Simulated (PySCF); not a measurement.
Gas-phase reaction: BS + 2 H = H2S + B

Method: PySCF energies plus ideal-gas RRHO corrections (1 bar). 'Table' is the NASA 1993 thermochemical table (part measured, part estimated). After a fit of one offset per element over all species, the range-separated, M06-2X, PBE0/def2-QZVP and CCSD(T)/def2-TZVPP enthalpies, where run, lie to one side of the table for BS (+49 kJ/mol): a fault of the table's entry, another state or a shared error of the levels is possible; this was not checked at source. † marks an energy on the PBE0/def2-TZVP geometry and frequencies. Open shells (unrestricted): BS (multiplicity 2), H (multiplicity 2), B (multiplicity 2); the rest are closed-shell singlets. Spin-orbit splitting is ignored; it lowers the true energy and changes the entropy of B. The table's entry may be an old estimate for BS (not checked at source).

ωB97X-V/def2-TZVP† gives ΔH°(298 K) = -184.1 kJ.

Question: What does LDA/def2-TZVP† give, and where does the table lie?

Answer: LDA/def2-TZVP†: -151.2 kJ. Table: -139.6 kJ.
